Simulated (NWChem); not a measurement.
Species: C$_{4}$H$_{9}$NSi; SMILES [SiH3]/C=N/C1CC1

```xyz
15

Si     0.0051     2.6097    -0.1870
C     -0.0222     0.8924     0.5947
N      0.0041    -0.1493    -0.1380
C     -0.0167    -1.4240     0.4619
C     -0.7335    -2.5149    -0.2949
C      0.7544    -2.5138    -0.2413
H     -1.2173     3.3709     0.2225
H      1.1941     3.3722     0.3093
H      0.0587     2.4923    -1.6714
H     -0.0617     0.8005     1.7048
H     -0.0563    -1.4607     1.5626
H     -1.2112    -2.2104    -1.2288
H     -1.2863    -3.2510     0.2941
H      1.2977    -2.2085    -1.1383
H      1.2644    -3.2491     0.3861
```
Atoms are numbered in this order, from 1.

All runs: NWChem. Pople sets run with spherical d functions. All runs use the structure optimised with PBE0/def2-SVP. Vzz is the largest principal value of the second derivative of the potential at the nucleus (NWChem prints the opposite sign); η is the asymmetry. Non-relativistic.

For level PBE0/6-31G*:

```
Property       Result
-------------  ------
Vzz N3 (a.u.)  -1.040
η N3             0.44
```

Q: Estimate the same quantities for level PBE0/def2-TZVP.

A: 
- Vzz N3 (a.u.): -1.114
- η N3: 0.56
